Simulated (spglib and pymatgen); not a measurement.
A powder of Cs2KTlCl6 is cubic.

Simulated powder pattern, Cu Kα, λ = 1.54184 Å (kinematic, ideal powder, no thermal factors, no anomalous dispersion; the 18 strongest lines at most, above 1 %, up to 2θ = 90°):

```tsv
2θ (°)	I/Imax (%)
13.58	36
22.27	100
26.18	17
27.36	12
31.70	57
39.08	46
41.56	11
45.44	39
47.65	10
51.17	23
56.46	13
58.37	6.2
61.45	26
70.81	12
75.28	16
79.66	6.7
83.98	12
88.26	15
```

Question: Assign Miller indices and find the cell.

Answer: Centring F, a = b = c = 11.2909 Å, α = β = γ = 90.00°. Lines: 13.58° (111), 22.27° (220), 26.18° (311), 27.36° (222), 31.70° (400), 39.08° (422), 41.56° (511)+(333), 45.44° (440), 47.65° (531), 51.17° (620), 56.46° (444), 58.37° (551)+(711), 61.45° (642), 70.81° (822)+(660), 75.28° (840), 79.66° (664), 83.98° (844), 88.26° (862)+(10 2 0). The structure behind the pattern has space group Fm-3m (No. 225); the lines alone need not fix it.

The structure is the DFT-relaxed one (GGA, GGA+U or r2SCAN) of Materials Project entry mp-1113029. (spglib and pymatgen; tolerance 0.01 Å.)
